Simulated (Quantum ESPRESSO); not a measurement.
```xyz
10
Lattice="0.0000 4.3761 4.3761 4.3761 0.0000 4.3761 4.3761 4.3761 0.0000" Properties=species:S:1:pos:R:3 pbc="T T T"
Na     2.1881     2.1881     2.1881
Na     6.5642     6.5642     6.5642
Na     4.3761     4.3761     4.3761
Tl     0.0000     0.0000     0.0000
F      4.3761     4.3761     2.1715
F      4.3761     4.3761     6.5807
F      2.1715     4.3761     4.3761
F      6.5807     4.3761     4.3761
F      4.3761     2.1715     4.3761
F      4.3761     6.5807     4.3761
```
The cell comes from the Materials Project (a computed structure). It is Na3TlF6 in Fm-3m; whether this form has been observed was not checked. Stability against distortions was not tested.

A lattice sum over point charges, one formal value an element (Na +1, Tl +3, F -1), with no Sternheimer factor, costs far less than a self-consistent run. Taken along the main axis of each site's self-consistent tensor, it gives:

```
site                         V along that axis, point charges (a.u.)
---------------------------  ---------------------------------------
F (atoms 5, 6, 7, 8, 9, 10)                                    0.077
```

Problem. How do the values of the PAW reconstruction of the field gradient on a scalar-relativistic PBE ground state (a modified build of Quantum ESPRESSO, JTH datasets) compare?

Solution. 
```
site  Vzz, PAW (a.u.)  PAW over point charges
----  ---------------  ----------------------
F               0.892                      12
```
  Cores are frozen. Against all-electron runs on small test molecules, this scheme's |Vzz| missed by −6 to +4 % (−29 % in KF) on F.
